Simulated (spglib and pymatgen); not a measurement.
Space group I4/mmm (No. 139); a = 8.789 Å, b = 8.789 Å, c = 5.151 Å, α = 90.00°, β = 90.00°, γ = 90.00°

```
atom  site  symmetry       x       y       z
----  ----  --------  ------  ------  ------
Tb      2a     4/mmm  0.0000  0.0000  0.0000
Mn      8f     ..2/m  0.2500  0.2500  0.2500
Al      8i      m2m.  0.0000  0.3367  0.0000
Al      8j      m2m.  0.0000  0.2252  0.5000
```

The cell is strained by +2 % along [110]; perpendicular directions and fractional coordinates are kept.

**Question.** Which space group has the crystal after this change?

**Answer.** Orthorhombic, point group mmm (order 8, from 16), Pearson symbol oF52. Sites in one of the equivalent settings:

Space group Fmmm (No. 69); a = 5.1509 Å, b = 12.4292 Å, c = 12.6777 Å, α = β = γ = 90.00°

| atom | site | symmetry | x | y | z |
|---|---|---|---|---|---|
| Tb | 4a | mmm | 0.0000 | 0.0000 | 0.0000 |
| Mn | 8d | .2/m. | 0.2500 | 0.0000 | 0.2500 |
| Mn | 8e | ..2/m | 0.2500 | 0.2500 | 0.0000 |
| Al | 16m | m.. | 0.0000 | 0.1683 | 0.1683 |
| Al | 16m | m.. | 0.5000 | 0.1126 | 0.1126 |

Coordinates from mp-1104796 of the Materials Project (computed, not measured). Analysis: spglib and pymatgen, 0.01 Å.
